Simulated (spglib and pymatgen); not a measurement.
## CsCu$_{2}$Cl$_{3}$: one structure

An unreduced description of a crystal follows.

```yaml
crystal:
  lattice:
    - [9.68128, -0.86397, -0.53042]
    - [4.08895, -4.64112, -7.12922]
    - [1.36857, 10.00993, 8.67465]
  atoms:
    - { symbol: Cl, position: [0.36198, 0.52142, 0.36584] }
    - { symbol: Cl, position: [0.05910, 0.00734, 0.35176] }
    - { symbol: Cl, position: [0.56520, 0.55506, 0.89948] }
    - { symbol: Cl, position: [0.85588, 0.97370, 0.81812] }
    - { symbol: Cl, position: [0.80206, 0.52142, 0.36584] }
    - { symbol: Cl, position: [0.61902, 0.00734, 0.35176] }
    - { symbol: Cs, position: [0.27067, 0.14412, 0.98854] }
    - { symbol: Cs, position: [0.15041, 0.38464, 0.72906] }
    - { symbol: Cu, position: [0.54282, 0.26438, 0.85880] }
    - { symbol: Cu, position: [0.87826, 0.26438, 0.85880] }
    - { symbol: Cu, position: [0.04282, 0.26438, 0.35880] }
    - { symbol: Cu, position: [0.37826, 0.26438, 0.35880] }
```

Task: Determine the space group and list the independent atoms.

Result: Orthorhombic, point group mmm, Pearson symbol oS24; the primitive cell holds 12 atoms. Sites, in one of the equivalent choices of origin:

Space group Cmcm (No. 63); a = 9.734 Å, b = 12.216 Å, c = 5.300 Å, α = 90.00°, β = 90.00°, γ = 90.00°

```tsv
atom	site	symmetry	x	y	z
Cs	4c	m2m	0.0000	0.6899	0.2500
Cu	8e	2..	0.1677	0.0000	0.0000
Cl	4c	m2m	0.0000	0.1047	0.2500
Cl	8g	..m	0.2200	0.3785	0.2500
```

Structure: Materials Project mp-23065, relaxed with DFT. Analysis: spglib and pymatgen, 0.01 Å.
